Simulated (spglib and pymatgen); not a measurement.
Total pair distribution g(r) of the ideal crystal, all pairs weighted alike, broadened by a Gaussian of σ = 0.08 Å:

```csv
r (Å),g(r)
1.6,0.00
1.7,0.01
1.8,0.27
1.9,1.59
2.0,2.74
2.1,1.88
2.2,0.96
2.3,1.32
2.4,0.63
2.5,0.12
2.6,0.38
2.7,1.00
2.8,1.52
2.9,1.34
3.0,1.51
3.1,1.40
3.2,1.28
3.3,0.97
3.4,0.45
3.5,0.26
3.6,0.95
3.7,1.24
3.8,1.06
3.9,1.36
4.0,1.07
4.1,0.81
4.2,1.03
4.3,0.92
4.4,0.49
4.5,0.29
4.6,0.72
4.7,1.09
4.8,1.28
4.9,1.34
5.0,1.08
5.1,1.37
5.2,2.08
5.3,1.58
5.4,0.61
5.5,0.27
5.6,0.24
5.7,0.94
5.8,1.69
5.9,1.46
6.0,1.10
```

**Question.** Pick the candidate that matches the pair distribution.
(A) Rb2LiFeF6, R-3m, hexagonal axes (No. 166), a = b = 5.9951 Å, c = 29.2730 Å, α = β = 90.00°, γ = 120.00°
(B) LiCaAlF6, P-31c (No. 163), a = b = 5.0832 Å, c = 9.7496 Å, α = β = 90.00°, γ = 120.00°
(C) LiCaFeF6, P-31c (No. 163), a = b = 5.2260 Å, c = 9.9281 Å, α = β = 90.00°, γ = 120.00°

**Answer.** C, LiCaFeF6, P-31c (No. 163), a = b = 5.2260 Å, c = 9.9281 Å, α = β = 90.00°, γ = 120.00°

Other candidates: Rb2LiFeF6, DFT-relaxed, Materials Project mp-22663; LiCaAlF6, DFT-relaxed, Materials Project mp-6134.

Structure: Materials Project mp-1211093, relaxed with DFT. Worked out with spglib and pymatgen to 0.01 Å.
